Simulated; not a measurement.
## Worked example: self-consistent single point of Sr (Pm-3m, 1 atom in the cell) in the unnamed code

Method: PBE (plane waves, PAW; the unnamed code).

The input file:

Input for the unnamed code:
```yaml
# Sr
crystal:
  lattice:
    - [3.977617, 0.000000, 0.000000]
    - [0.000000, 3.977617, 0.000000]
    - [0.000000, 0.000000, 3.977617]
  atoms:
    - { symbol: Sr, position: [0.000000, 0.000000, 0.000000] }
basis:
  ecutwfc: 420.0
kpoints:
  mp_grid:
    grid: [6, 6, 6]
hamiltonian:
  xc: pbe
  pseudopotentials:
    kind: paw
scf:
  occupations:
    method: fermi_dirac
    width: 0.1
output:
  forces: true
  eigenvalues: true
  stress: true
```

Log, with long lists cut:

```
WARN dft: RAYON_NUM_THREADS=1 ignored (pool sized by the plan → 1); use --threads N
Pseudopotentials: kind: paw
Pseudopotential: Sr, paw, valence charge 10
Crystal: 1 atoms, lattice volume = 62.932 Å³
Basis set: ecut = 420 eV, 1237 PW (Γ), exchange–correlation on 54×54×54 points (8 copies of the dense FFT grid, shifted against one another)
Bands: 9, of which v1, the nominal top of the filled ones, is band 5 counted from 1 (4 counted from 0)
Symmetry: 48 space group operations
Space group: Pm-3m (ITA 221), of the structure as read, at distance tolerance 4.0e-5 Å
k-points: 20 of 216
Initial density: superposition of atomic densities (neutral atoms: chi_scale 0, normalization atom), corrected by the library's trained network
Initial wavefunctions: pseudopotential atomic-orbital guess
Eigensolver: davidson
Functional: x = pbe(κ = 0.804, μ = 0.2195149727645171), c = pbe(β = 0.06672455060314922)
SCF iter   1: F=—  HF=-3543.847113 eV  |F-HF|=—  |Δ(HF+E_count)|=         —  Δρ=1.53e-3  dr2=2.89e-3  ethr=1.77e-3  ⟨swp⟩=7.2  Hψ=1571  notcnv=0
all-band conjugate gradients solve this SCF's bands
preconditioner: auto → none
SCF iter   2: F=—  HF=-3543.847737 eV  |F-HF|=—  |Δ(HF+E_count)|=   6.24e-4  Δρ=1.09e-3  dr2=1.65e-3  ethr=2.89e-5  ⟨swp⟩=2.2  Hψ=398  notcnv=0
SCF iter   3: F=—  HF=-3543.848002 eV  |F-HF|=—  |Δ(HF+E_count)|=   2.65e-4  Δρ=4.06e-4  dr2=2.57e-4  ethr=1.65e-5  ⟨swp⟩=1.0  Hψ=180  notcnv=0
SCF iter   4: F=—  HF=-3543.847966 eV  |F-HF|=—  |Δ(HF+E_count)|=   3.55e-5  Δρ=1.39e-4  dr2=7.11e-6  ethr=2.57e-6  ⟨swp⟩=2.0  Hψ=215  notcnv=0
SCF iter   5: F=—  HF=-3543.847961 eV  |F-HF|=—  |Δ(HF+E_count)|=   5.13e-6  Δρ=1.63e-5  dr2=1.04e-7  ethr=7.11e-8  ⟨swp⟩=2.5  Hψ=286  notcnv=0
SCF iter   6: F=-3543.847961 eV  HF=-3543.847961 eV  |F-HF|=5.97e-9  |Δ(HF+E_count)|=   1.25e-8  Δρ=6.33e-6  dr2=1.33e-8  ethr=1.00e-9  ⟨swp⟩=6.5  Hψ=1014  notcnv=0
SCF 1 converged in 6 iterations: F = -3543.847961 eV  dr2 = 1.33e-8
SCF converged after 6 iterations
Free energy (F): -3543.847961 eV
Harris-Foulkes:  -3543.847961 eV  (|F-HF|=5.97e-9)
Internal energy: -3543.799934 eV  (E = F + TS)
E sigma→0 (E₀):  -3543.823948 eV
Entropy (-TS):   -0.048027 eV (-48.027 meV/atom)
Fermi energy:    4.017108 eV
--- Per-component energies (eV) ---
  E_band       = -148.899490
  E_kinetic    = 240.770055
  E_local      = -823.452028  (includes V_loc(G=0)·N_el)
  E_nonlocal   = 202.746023
  E_hartree    = 215.194142
  E_xc         = -170.784414
  E_vxc        = -158.658447  (∫ρ·V_xc dr)
  E_paw        = -2694.698903  (= ΣΔE_a)
  E_vpaw       = -40.691080  (= ΣTr[D̂ρ^β])
  E_aug_tail   = -0.000001  (compensation charges beyond the density's cutoff)
  E_ewald      = -513.574809
  E_smearing   = -0.048027  (= −TS)
  E_closure    = 0.000000  (closes the sum)
  Σ components = -3543.847961   (vs F -3543.847961, Δ=0.00e0)
--- Forces (eV/Å), atoms counted from 1 ---
  atom   1  Sr    -0.00000000    -0.00000000     0.00000000
  max |Σ_I F_I| component: 1.23e-32 eV/Å
--- Stress (GPa, compression-positive) ---
       -0.550015      -0.000000       0.000000
        0.000000      -0.550015       0.000000
        0.000000       0.000000      -0.550015
  P = ⅓ Tr σ = -0.5500 GPa (-5.500 kbar)
  The stress holds the Pulay correction. Without it, at fixed plane waves, as pw.x and ABINIT print it: P = -0.5515 GPa
--- Band table (eV; the first three rows and the last of 20) ---
  k-point 0: bands = ["-32.8999", "-14.7767", "-14.7767", "-14.7767", "0.7778", "4.8061", "4.8061", "8.6199", "8.6199"]
  k-point 1: bands = ["-32.8970", "-14.8284", "-14.7724", "-14.7724", "1.1026", "4.8932", "4.9192", "8.0134", "8.0134"]
  k-point 2: bands = ["-32.8911", "-14.9296", "-14.7638", "-14.7638", "1.9649", "4.5760", "5.1734", "7.2649", "7.2649"]
  k-point 19: bands = ["-32.8654", "-14.9310", "-14.9310", "-14.9310", "4.6743", "4.6743", "4.6743", "8.4192", "8.5617"]
```

The run converged in 6 iterations.

The starting cell was generated: these elements placed on a structure prototype, without a prior relaxation; it need not be a known phase or ordering of this composition. The unnamed code's pressure includes its estimate of the finite-basis (Pulay) stress.
